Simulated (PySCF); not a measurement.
Gas-phase reaction: 3 H + 2 GeF₂ → GeF₃ + GeH₃F

Computed with PySCF (xtb for GFN2) and rigid-rotor harmonic-oscillator thermochemistry at 1 bar. † marks an energy on the PBE0/def2-TZVP geometry and frequencies; other levels use their own. Open shells (unrestricted): H (multiplicity 2), GeF₃ (multiplicity 2); the rest are closed-shell singlets. GFN2 has no spin-polarisation term. Ge: all electrons, no relativistic terms. GeF₃: computed as isolated molecules; such fragments, hydroxides, amides, oligomers or adducts are transient or little studied in the gas.

PBE/def2-TZVP† gives ΔH°(298 K) = -534 kJ.

Task: What do GFN2-xTB, BLYP/def2-TZVP†, ωB97X-V/def2-TZVP† give?

Result: GFN2-xTB: -459 kJ; BLYP/def2-TZVP†: -515 kJ; ωB97X-V/def2-TZVP†: -582 kJ. For scale, ΔH°(298 K) is -534 kJ at this level, -561 kJ at ωB97M-V/def2-TZVP†, and runs from -629 to -459 kJ over the 20 levels computed.
